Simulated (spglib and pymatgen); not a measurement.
Tm$_{2}$Fe$_{2}$Si$_{2}$C in C2/m

Space group C2/m (No. 12); a = 10.470 Å, b = 3.891 Å, c = 6.642 Å, α = γ = 90.00°, β = 129.38°

```json
[
 {"atom": "Tm", "site": "4i", "symmetry": "m", "x": "0.0590", "y": "0.5000", "z": "0.2924"},
 {"atom": "Fe", "site": "4i", "symmetry": "m", "x": "0.2025", "y": "0.0000", "z": "0.0978"},
 {"atom": "Si", "site": "4i", "symmetry": "m", "x": "0.1589", "y": "0.0000", "z": "0.7109"},
 {"atom": "C", "site": "2a", "symmetry": "2/m", "x": "0.0000", "y": "0.0000", "z": "0.0000"}
]
```

### Question
List all atoms of the conventional cell.

### Answer
14 atoms, in fractional coordinates:

```tsv
atom	x	y	z
Tm	0.0590	0.5000	0.2924
Tm	0.4410	0.0000	0.7076
Tm	0.5590	0.0000	0.2924
Tm	0.9410	0.5000	0.7076
Fe	0.2025	0.0000	0.0978
Fe	0.2975	0.5000	0.9022
Fe	0.7025	0.5000	0.0978
Fe	0.7975	0.0000	0.9022
Si	0.1589	0.0000	0.7109
Si	0.3411	0.5000	0.2891
Si	0.6589	0.5000	0.7109
Si	0.8411	0.0000	0.2891
C	0.0000	0.0000	0.0000
C	0.5000	0.5000	0.0000
```

Coordinates from mp-9211 of the Materials Project (computed, not measured). Worked out with spglib and pymatgen to 0.01 Å.
